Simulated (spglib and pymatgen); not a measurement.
# Nd₂MnFe₃Ge₄ in P-4m2

Space group P-4m2 (No. 115); a = b = 4.1241 Å, c = 10.5622 Å, α = β = γ = 90.00°

```json
[
 {"atom": "Nd", "site": "2g", "symmetry": "2mm.", "x": "0.0000", "y": "0.5000", "z": "0.2577"},
 {"atom": "Mn", "site": "1b", "symmetry": "-4m2", "x": "0.5000", "y": "0.5000", "z": "0.0000"},
 {"atom": "Fe", "site": "1d", "symmetry": "-4m2", "x": "0.0000", "y": "0.0000", "z": "0.5000"},
 {"atom": "Fe", "site": "1a", "symmetry": "-4m2", "x": "0.0000", "y": "0.0000", "z": "0.0000"},
 {"atom": "Fe", "site": "1c", "symmetry": "-4m2", "x": "0.5000", "y": "0.5000", "z": "0.5000"},
 {"atom": "Ge", "site": "2g", "symmetry": "2mm.", "x": "0.5000", "y": "0.0000", "z": "0.1336"},
 {"atom": "Ge", "site": "2g", "symmetry": "2mm.", "x": "0.5000", "y": "0.0000", "z": "0.3831"}
]
```

Problem. Describe the stacking of atomic layers parallel to (110) and the surface mesh of an ideal cut.

Solution. Surface mesh 5.832 Å × 10.562 Å, angle 90.0°, area 61.60 Å². The stacking repeats (up to a lateral shift) every 2.916 Å. Layers (atoms within 0.1 Å grouped), per mesh:

```
layer  height (Å)    atoms  gap to next (Å)
-----  ----------  -------  ---------------
1            0.00  Ge4 Nd2             1.46
2            1.46   Fe3 Mn             1.46
```

The structure is the DFT-relaxed one (GGA, GGA+U or r2SCAN) of Materials Project entry mp-1220639. Analysis: spglib and pymatgen, 0.01 Å.
